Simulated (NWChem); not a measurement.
# CH3ClSZn; SMILES C[S][Zn][Cl]

```xyz
7

Zn     0.1773    -0.3403     0.0000
Cl    -0.1850    -2.4187     0.0000
S      0.5674     1.7919     0.0000
C     -1.1364     2.4602     0.0000
H     -1.6984     2.1710    -0.8987
H     -1.0345     3.5545     0.0000
H     -1.6984     2.1710     0.8987
```
Atoms are numbered in this order, from 1.

All runs: NWChem. Coordinates come from a PBE0/def2-SVP optimisation.

Q: Taking Hartree-Fock/pcseg-2 as the yardstick, which of these has the fewest basis functions while keeping “highest occupied level (eV)” within 0.05 eV of it: Hartree-Fock/pcseg-1; Hartree-Fock/def2-SVP; Hartree-Fock/aug-pcseg-1; Hartree-Fock/STO-3G?

A: Hartree-Fock/aug-pcseg-1.
```
level                     basis functions  highest occupied level (eV)
------------------------  ---------------  ---------------------------
Hartree-Fock/STO-3G                    44                        -4.91
Hartree-Fock/pcseg-1                   96                        -9.84
Hartree-Fock/def2-SVP                  96                        -9.62
Hartree-Fock/aug-pcseg-1              151                        -9.78
Hartree-Fock/pcseg-2                  196                        -9.76
```

The yardstick is one finite set, not the basis-set limit.
